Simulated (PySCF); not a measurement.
Input for PySCF: R-M06-2X/def2-TZVPP on CH6SiSn (SMILES [CH3][Sn][SiH3]), a point of a torsion scan. Elements past Kr take the def2 small-core potentials; no spin–orbit coupling.

```python
from pyscf import gto, dft

mol = gto.M(
    atom='''
    C     1.81962580   -0.08282434    0.09462255
    Sn    0.41663630    0.87593431   -1.38663589
    Si   -1.71781293    0.09076287   -0.09628022
    H     1.67057021   -1.16174480    0.13126677
    H     2.87040048    0.08927385   -0.13790826
    H     1.64613017    0.29382962    1.10224453
    H    -2.31269221    1.14736671    0.74388251
    H    -1.57337342   -1.04479444    0.82907120
    H    -2.84235458   -0.31915207   -0.95874243
    ''',
    basis='def2-tzvpp',
    ecp={'Sn': 'def2-tzvpp'},
    charge=0, spin=0, verbose=4, max_memory=1800)
mf = dft.RKS(mol, xc='m062x').density_fit(auxbasis='def2-universal-jkfit')
mf.grids.level = 4
mf.conv_tol = 1e-9
mf.max_cycle = 150
mf.kernel()
mf.dip_moment()
```

Output:

```
PySCF version 2.14.0

[INPUT] verbose = 4
[INPUT] num. atoms = 9
[INPUT] num. electrons = 48
[INPUT] charge = 0
[INPUT] spin (= nelec alpha-beta = 2S) = 0
[INPUT] symmetry False subgroup None
[INPUT] Mole.unit = angstrom
[INPUT] Symbol           X                Y                Z      unit          X                Y                Z       unit  Magmom
[INPUT]  1 C      1.819625800000  -0.082824340000   0.094622550000 AA    3.438594411193  -0.156515319048   0.178810704708 Bohr   0.0
[INPUT]  2 Sn     0.416636300000   0.875934310000  -1.386635890000 AA    0.787328500552   1.655275949010  -2.620362066593 Bohr   0.0
[INPUT]  3 Si    -1.717812930000   0.090762870000  -0.096280220000 AA   -3.246195970937   0.171516966580  -0.181943247013 Bohr   0.0
[INPUT]  4 H      1.670570210000  -1.161744800000   0.131266770000 AA    3.156920168757  -2.195379498638   0.248058244556 Bohr   0.0
[INPUT]  5 H      2.870400480000   0.089273850000  -0.137908260000 AA    5.424270775020   0.168703126586  -0.260608841715 Bohr   0.0
[INPUT]  6 H      1.646130170000   0.293829620000   1.102244530000 AA    3.110735186684   0.555257509085   2.082940284000 Bohr   0.0
[INPUT]  7 H     -2.312692210000   1.147366710000   0.743882510000 AA   -4.370354887315   2.168208846343   1.405734212754 Bohr   0.0
[INPUT]  8 H     -1.573373420000  -1.044794440000   0.829071200000 AA   -2.973244855470  -1.974375348068   1.566717505765 Bohr   0.0
[INPUT]  9 H     -2.842354580000  -0.319152070000  -0.958742430000 AA   -5.371271705103  -0.603110004388  -1.811760616700 Bohr   0.0

nuclear repulsion = 162.587164686166
number of shells = 77
number of NR pGTOs = 296
number of NR cGTOs = 207
basis = def2-tzvpp
ecp = {'Sn': 'def2-tzvpp'}


******** <class 'pyscf.df.df_jk.DFRKS'> ********
method = DFRKS
initial guess = minao
damping factor = 0
level_shift factor = 0
DIIS = <class 'pyscf.scf.diis.CDIIS'>
diis_start_cycle = 1
diis_space = 8
diis_damp = 0
SCF conv_tol = 1e-09
SCF conv_tol_grad = None
SCF max_cycles = 150
direct_scf = False
XC library pyscf.dft.libxc version 7.1.2
    S. Lehtola, C. Steigemann, M. J. T. Oliveira, and M. A. L. Marques,  SoftwareX 7, 1–5 (2018)
XC functionals = m062x
    Y. Zhao and D. G. Truhlar,  Theor. Chem. Acc. 120, 215 (2008)
    Y. Zhao and D. G. Truhlar,  Theor. Chem. Acc. 120, 215 (2008)
radial grids:
    Treutler-Ahlrichs [JCP 102, 346 (1995); DOI:10.1063/1.469408] (M4) radial grids

becke partition: Becke, JCP 88, 2547 (1988); DOI:10.1063/1.454033
pruning grids: <function nwchem_prune>
grids dens level: 4
symmetrized grids: False
atomic radii adjust function: <function treutler_atomic_radii_adjust>
small_rho_cutoff = 0
Set gradient conv threshold to 3.16228e-05
Initial guess from minao.
tot grids = 183904
******** <class 'pyscf.df.df.DF'> ********
auxbasis = def2-universal-jkfit
init E= -508.290410062503
  HOMO = -0.573474578827708  LUMO = -0.554132547824933  gap/eV = 0.52632
cycle= 1 E= -543.459072574591  delta_E= -35.2  |g|= 2.77  |ddm|= 30.9
  HOMO = -0.0607879142265504  LUMO = -0.0518025218576215  gap/eV = 0.24450
cycle= 2 E= -532.605629860804  delta_E= 10.9  |g|= 7.85  |ddm|= 20.5
  HOMO = -0.141059528753563  LUMO = -0.0300904765899865  gap/eV = 3.01962
cycle= 3 E= -545.272017549752  delta_E= -12.7  |g|= 0.774  |ddm|= 19.2
  HOMO = -0.233846268860071  LUMO = -0.0713141572771474  gap/eV = 4.42272
cycle= 4 E= -545.365849722089  delta_E= -0.0938  |g|= 0.225  |ddm|= 0.984
  HOMO = -0.256199904390142  LUMO = -0.0828457042699929  gap/eV = 4.71721
cycle= 5 E= -545.381647942518  delta_E= -0.0158  |g|= 0.103  |ddm|= 0.437
  HOMO = -0.263341776065751  LUMO = -0.0858709787712437  gap/eV = 4.82923
cycle= 6 E= -545.384141070288  delta_E= -0.00249  |g|= 0.0287  |ddm|= 0.138
  HOMO = -0.261597858865032  LUMO = -0.0824581706135647  gap/eV = 4.87464
cycle= 7 E= -545.384371419174  delta_E= -0.00023  |g|= 0.00883  |ddm|= 0.032
  HOMO = -0.260358869929708  LUMO = -0.0810022219226875  gap/eV = 4.88054
cycle= 8 E= -545.384397460163  delta_E= -2.6e-05  |g|= 0.00236  |ddm|= 0.0134
  HOMO = -0.260431805860265  LUMO = -0.0810494742655837  gap/eV = 4.88124
cycle= 9 E= -545.384399940783  delta_E= -2.48e-06  |g|= 0.000587  |ddm|= 0.00445
  HOMO = -0.260454308992597  LUMO = -0.0810816530277916  gap/eV = 4.88098
cycle= 10 E= -545.384400110859  delta_E= -1.7e-07  |g|= 0.000169  |ddm|= 0.00127
  HOMO = -0.260459746094856  LUMO = -0.0810868594873322  gap/eV = 4.88098
cycle= 11 E= -545.384400124758  delta_E= -1.39e-08  |g|= 7.58e-05  |ddm|= 0.000375
  HOMO = -0.260459834661257  LUMO = -0.0810873934359177  gap/eV = 4.88097
cycle= 12 E= -545.384400127773  delta_E= -3.01e-09  |g|= 2.13e-05  |ddm|= 0.000149
  HOMO = -0.260458668791293  LUMO = -0.0810859559996602  gap/eV = 4.88098
cycle= 13 E= -545.384400128544  delta_E= -7.71e-10  |g|= 1.68e-05  |ddm|= 9.14e-05
  HOMO = -0.260459309250183  LUMO = -0.0810868197267814  gap/eV = 4.88097
Extra cycle  E= -545.384400128758  delta_E= -2.14e-10  |g|= 9.75e-06  |ddm|= 3.57e-05
converged SCF energy = -545.384400128758
Dipole moment(X, Y, Z, Debye):  1.19791,  0.29401, -0.54137
```

Self-consistency was reached.

Cost: roughly 50 core-seconds.
